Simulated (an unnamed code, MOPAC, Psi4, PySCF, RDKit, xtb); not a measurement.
Complex: AsH3 (SMILES [AsH3]) (first 4 atoms) with C3H8 (SMILES CCC); geometry from B3LYP-D3(BJ)/def2-TZVP, rigid monomers moved along the line of their centres of mass till As1···C6 is 3.37 Å.
(charge 0, multiplicity 1):
```json
[
 {"atom": "As", "x (Å)": "-0.3378", "y (Å)": "-0.1415", "z (Å)": "-0.3731"},
 {"atom": "H", "x (Å)": "0.0443", "y (Å)": "0.0141", "z (Å)": "-1.8420"},
 {"atom": "H", "x (Å)": "0.7288", "y (Å)": "-1.2070", "z (Å)": "-0.1492"},
 {"atom": "H", "x (Å)": "0.6085", "y (Å)": "0.9752", "z (Å)": "0.0512"},
 {"atom": "C", "x (Å)": "0.6200", "y (Å)": "-0.8426", "z (Å)": "4.2924"},
 {"atom": "C", "x (Å)": "0.1306", "y (Å)": "-0.2840", "z (Å)": "2.9589"},
 {"atom": "C", "x (Å)": "-0.7145", "y (Å)": "0.9764", "z (Å)": "3.1190"},
 {"atom": "H", "x (Å)": "1.2223", "y (Å)": "-1.7424", "z (Å)": "4.1539"},
 {"atom": "H", "x (Å)": "1.2323", "y (Å)": "-0.1094", "z (Å)": "4.8232"},
 {"atom": "H", "x (Å)": "-0.2208", "y (Å)": "-1.1001", "z (Å)": "4.9412"},
 {"atom": "H", "x (Å)": "-0.4527", "y (Å)": "-1.0483", "z (Å)": "2.4367"},
 {"atom": "H", "x (Å)": "0.9915", "y (Å)": "-0.0670", "z (Å)": "2.3195"},
 {"atom": "H", "x (Å)": "-1.0621", "y (Å)": "1.3518", "z (Å)": "2.1550"},
 {"atom": "H", "x (Å)": "-1.5947", "y (Å)": "0.7811", "z (Å)": "3.7364"},
 {"atom": "H", "x (Å)": "-0.1431", "y (Å)": "1.7727", "z (Å)": "3.6025"}
]
```

```csv
level,interaction energy (kJ/mol),cost
UFF,0.5,-
GFN-FF,-1.5,-
AM1,3.0,-
PM3,29.2,-
PM6,15.0,-
PM7,25.2,-
GFN1-xTB,-4.9,-
GFN2-xTB,-13.6,-
HF/STO-3G (no counterpoise),11.7,-
HF/3-21G (no counterpoise),10.0,-
HF/6-31G*,15.4,-
HF/6-31G* (no counterpoise),14.6,-
HF/aug-cc-pVDZ,15.3,-
PBE/def2-TZVPPD,5.1,×1
PBE-D3(BJ)/def2-TZVPPD,-2.7,×1
PBE-D4/def2-TZVPPD,-2.6,×1
BP86/6-31G* (no counterpoise),9.6,-
r2SCAN/def2-TZVPPD,1.8,×2
r2SCAN-D3(BJ)/def2-TZVPPD,-1.2,×2
r2SCAN-D4/def2-TZVPPD,-0.8,×2
B3LYP/3-21G (no counterpoise),4.6,-
B3LYP/6-31G*,11.1,-
B3LYP/6-31G* (no counterpoise),9.1,-
B3LYP/def2-TZVPPD,10.4,×1
B3LYP-D3(BJ)/def2-TZVPPD,-2.7,×1
B3LYP-D4/def2-TZVPPD,-1.5,×1
PBE0/def2-TZVPPD,4.8,×1
PBE0-D3(BJ)/def2-TZVPPD,-2.6,×1
PBE0-D4/def2-TZVPPD,-2.2,×1
M06-2X/6-31G* (no counterpoise),-4.2,-
MP2/6-31G*,7.4,-
MP2/6-31G* (no counterpoise),2.9,-
MP2/aug-cc-pVDZ,0.2,-
SCS-MP2/aug-cc-pVDZ,3.7,-
CCSD/aug-cc-pVDZ,3.1,-
CCSD(T)/aug-cc-pVDZ,1.1,×60
SAPT0/aug-cc-pVDZ,-2.3,-
```

The rows run from -13.6 (GFN2-xTB) to 29.2 kJ/mol (PM3). In aug-cc-pVDZ the value moves HF 15.3, MP2 0.2, CCSD 3.1, CCSD(T) 1.1, a shift of -14.2 from HF to CCSD(T). The dispersion term adds -7.7 in PBE-D3(BJ), -7.7 in PBE-D4, -3.0 in r2SCAN-D3(BJ). The 4 functionals in def2-TZVPPD without D3 or D4 span 8.7, from r2SCAN to B3LYP.

Monomers are frozen at their geometry in the pair; levels with a basis set take the counterpoise correction. Rows marked so take none. RDKit's UFF carries no charges.

Frozen-core correlation. Filled d and f shells under p-block atoms count as core. Rows in 3-21G, 6-31G*, STO-3G carry no dispersion term and start afresh at each structure (6-31G* with six Cartesian d functions); the Pople sets are all-electron and without relativity. MP2/6-31G* freezes PySCF's default core, which leaves 3d correlated. The state reached by AM1, PM3, PM6, PM7 isn't checked; PM7 holds dispersion and hydrogen-bond terms.

The values were computed with the unnamed code with Gaussian orbitals; MOPAC for AM1, PM3, PM6, PM7 (differences of heats of formation); Psi4 for SAPT; PySCF for 3-21G rows, 6-31G* rows, STO-3G rows, the dispersion terms; RDKit for the force fields; xtb for the GFN methods. Values without a source in brackets are computed.

Costs are rough ratios of core time to PBE/def2-TZVPPD (about 13 s over the structures, on one shared machine); a dash marks a level with no comparable run of its own.
